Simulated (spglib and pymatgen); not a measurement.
A powder of VPO5 is tetragonal.

Simulated powder pattern, Cu Kα, λ = 1.54184 Å (kinematic, ideal powder, no thermal factors, no anomalous dispersion; the 18 strongest lines at most, above 1 %, up to 2θ = 90°):

```
2θ (°)  I/Imax (%)
------  ----------
21.07           74
25.57           43
28.87          100
36.01           45
41.29          6.6
45.44           18
46.43           12
46.80           13
49.20           20
54.74          6.9
59.82           17
63.06          8.9
64.15          8.8
65.04          9.4
67.76          9.0
71.84          9.0
75.93          9.3
84.97          7.3
```

**Question.** What lattice and cell parameters give these lines?

**Answer.** Centring P, a = b = 6.1845 Å, c = 4.2173 Å, α = β = γ = 90.00°. Lines: 21.07° (001), 25.57° (101), 28.87° (200), 36.01° (201), 41.29° (220), 45.44° (102), 46.43° (130)+(310), 46.80° (221), 49.20° (301), 54.74° (122)+(212), 59.82° (400), 63.06° (302), 64.15° (401), 65.04° (132)+(312), 67.76° (420)+(240), 71.84° (421)+(241), 75.93° (213)+(123), 84.97° (133)+(313). The structure behind the pattern has space group P4/n, origin choice 1 (No. 85); the lines alone need not fix it.

The structure is the DFT-relaxed one (GGA, GGA+U or r2SCAN) of Materials Project entry mp-559299. By spglib and pymatgen, symprec 0.01 Å.
